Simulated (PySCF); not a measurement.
Gas-phase reaction: BF3.NH3 ⇌ BH2F + NH + 2 F

Method: PySCF energies (xtb for GFN2) plus ideal-gas RRHO corrections (1 bar). † marks an energy on the PBE0/def2-TZVP geometry and frequencies; other levels use their own. MP2 and CCSD(T) freeze the core. 6-31G* has spherical d functions here. Open shells (unrestricted): NH (multiplicity 3), F (multiplicity 2, electronic degeneracy 6); the rest are closed-shell singlets. GFN2 has no spin-polarisation term. Spin-orbit splitting is ignored; it lowers the true energy and changes the entropy of F. Adducts (BF3.NH3) have no counterpoise correction, and HF, PBE, BLYP, B3LYP and PBE0 lack dispersion. BF3.NH3, BH2F: computed as isolated molecules; such fragments, hydroxides, amides, oligomers or adducts are transient or little studied in the gas. MP2 isn't extrapolated to the basis-set limit; its ΔH°(298 K) is 1485.4 kJ in def2-SVP and 1519.7 kJ in def2-TZVPP. CCSD(T) isn't extrapolated to the basis-set limit; its ΔH°(298 K) is 1404.1 kJ in def2-SVP and 1432.9 kJ in def2-TZVPP. The harmonic model lacks anharmonicity and excited electronic states, which grow with temperature; levels with a mode under 35 cm⁻¹ are left out. Internal rotation in BF3.NH3 is treated as a harmonic vibration of one conformer, which makes the entropy rough.

| level | ΔE electronic, kJ | ΔH°(298 K), kJ | ΔS°(298 K), J/K | ΔG°(1400 K), kJ |
|---|---|---|---|---|
| BLYP/def2-TZVP† | 1469 | 1424 | 424 | 825 |
| CCSD(T)/def2-TZVPP† | 1478 | 1433 | 424 | 834 |
| GFN2-xTB | 1507 | 1470 | 412 | 891 |
| HF/6-31G* | 1056 | 1006 | 426 | 401 |
| MP2/def2-TZVPP† | 1565 | 1520 | 424 | 920 |
| r2SCAN/def2-TZVP† | 1504 | 1459 | 424 | 860 |
| LDA/def2-TZVP† | 1815 | 1770 | 424 | 1171 |
| ωB97M-V/def2-TZVP† | 1509 | 1464 | 424 | 865 |
| ωB97X-V/def2-TZVP† | 1500 | 1455 | 424 | 856 |
ΔH° is lowest at HF/6-31G* and highest at LDA/def2-TZVP†. No reference value is set beside these.
